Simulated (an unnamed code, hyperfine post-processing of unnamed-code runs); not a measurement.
# Na2FePCO7: working out a paramagnetic 31P shift

A spin-polarised calculation (DFT, PBEsol+U, plane-wave PAW, default files (PAW set soft_2), collinear spin, scalar-relativistic; the unnamed code) with all Fe moments parallel (S = 2.5 each) puts a spin density ρ↑ − ρ↓ of 0.5393 e/Å³, counted along the moments, at one P nucleus (4 Fe through links of 131 to 140° (2) and 144 to 147° (2)). Take g = 2, spin-only moments and Θ = 0 K (a pure Curie law); γ/2π of 31P is 17.2515 MHz/T.

**Task.** Find the contact field, the hyperfine constant and the contact shift at 320 K and 250 K, supposing that the crystal is a paramagnet with these local moments at both.

1. A spin density ρ_s carries a moment density μB ρ_s, and the contact field is B_c = (2μ₀/3) μB ρ_s. For 1 e/Å³ that is 7.769 T, so B_c = 4.19 T.

2. With H = A S·I summed over the ions, A = γB_c/(2πS) = 17.2515 × 4.19 / 2.5 = 28.9 MHz.

3. In a field B0 the paramagnet reaches only a fraction of saturation, M/M_sat = g μB (S + 1) B0 / [3 k_B (T − Θ)]. At 320 K this is 4.8979e-03 per tesla, or 3.45 % at 7.05 T.

4. The shift is that fraction of B_c over B0, so B0 drops out: δ = 4.19 × 4.8979e-03 × 10⁶ = 20500 ppm at 320 K.

5. At 250 K it scales by (320 − Θ)/(250 − Θ) = 1.280, to 26300 ppm.

6. The sign says that the spin at the nucleus is parallel to the Fe moments, as where half-filled orbitals delocalise onto the site. Over this level and the 2 others of the session's ladder with the same moment and an open gap (any hybrids aside), the field runs from 4.19 to 4.34 T. Spin flips in this cell gave a rough Θ of -36 K, not relied on, which would scale the first shift by 0.90. Orbital and pseudocontact parts are not included.

Measured cost of this study's runs, whether or not they are used above (unnamed code, Na2FePCO7, 24 atoms, cutoff 420 eV), all on 8 threads of Arm Neoverse V2, shared host:

| run | level | k-mesh | runs | wall time |
| --- | --- | --- | --- | --- |
| relaxation of atoms and fields at the nuclei | PBEsol+U, spin-polarised | 4×3×2 | 1 | 46 s |
| SCF and fields at the nuclei | PBEsol+U, spin-polarised | 4×3×3 | 3 | 16 to 27 s each |
| SCF and fields at the nuclei | LDA+U, spin-polarised | 4×3×3 | 1 | 22 s |

[Hosts, paths, dates, database ids (printed as entryN), source tags and the programs' standing remarks are cut or masked in the printed files.]
